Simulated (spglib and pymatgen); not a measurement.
Simulated powder pattern, Co Kα, λ = 1.79026 Å (kinematic, ideal powder, no thermal factors, no anomalous dispersion; the 14 strongest lines at most, above 1 %, up to 2θ = 90°):

```
2θ (°)  I/Imax (%)
------  ----------
24.24           27
32.05           43
32.48           41
39.23           47
39.28           16
39.55          100
41.19           24
41.87           34
44.95           87
49.47           26
49.76           16
62.57           21
64.01           18
66.82           14
```

Pick the candidate that matches the pattern.
(A) Dy2Cr2C3, C2/m (No. 12), a = 10.4009 Å, b = 3.3779 Å, c = 5.5289 Å, α = γ = 90.00°, β = 105.53°
(B) Dy3InC, Pm-3m (No. 221), a = b = c = 4.9032 Å, α = β = γ = 90.00°
(C) DyCoC, P4₂/mmc (No. 131), a = b = 3.6238 Å, c = 6.8732 Å, α = β = γ = 90.00°
(D) DyRu3C, Pm-3m (No. 221), a = b = c = 4.1347 Å, α = β = γ = 90.00°

A, Dy2Cr2C3, C2/m (No. 12), a = 10.4009 Å, b = 3.3779 Å, c = 5.5289 Å, α = γ = 90.00°, β = 105.53°

Other candidates: Dy3InC, DFT-relaxed, Materials Project mp-19881; DyRu3C, DFT-relaxed, Materials Project mp-1206121; DyCoC, DFT-relaxed, Materials Project mp-20350.

The structure is the DFT-relaxed one (GGA, GGA+U or r2SCAN) of Materials Project entry mp-1025323. (spglib and pymatgen; tolerance 0.01 Å.)
